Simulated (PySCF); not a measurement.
C2H3ClO2Si, SMILES Cl[SiH]1OC=CO1. Heavy atoms are numbered as in [Cl:1][SiH:2]1[O:3][CH:4]=[CH:5][O:6]1. Hydrogens are named by the atom that carries them.

The structure is a stationary point at B3LYP-D3(BJ)/def2-SVP. This is a generated structure with no PubChem entry under its InChIKey; it may be hypothetical.

Method: PBE/pcSseg-1 (PySCF).

GIAO shieldings, no solvent; atoms alike by connectivity are averaged. δ = σ(ref) − σ: ³⁵Cl against HCl (σ = 936.5 ppm); ²⁹Si against TMS (σ = 335.4 ppm); ¹⁷O against H2O (σ = 334.3 ppm); ¹³C against TMS (σ = 182.0 ppm); ¹H against TMS (σ = 31.49 ppm), references at their B3LYP-D3(BJ)/def2-TZVP geometries, non-relativistic (without spin–orbit terms, shifts of atoms bonded to Cl or Br come out too high).

```csv
nucleus,atoms,count,δ (ppm)
³⁵Cl,Cl1,1,151.6
²⁹Si,Si2 (SiH),1,-0.4
¹⁷O,O3,2,155.3
¹³C,C4 (CH),2,140.3
¹H,H on C4,2,7.03
¹H,H on Si2,1,6.39
```
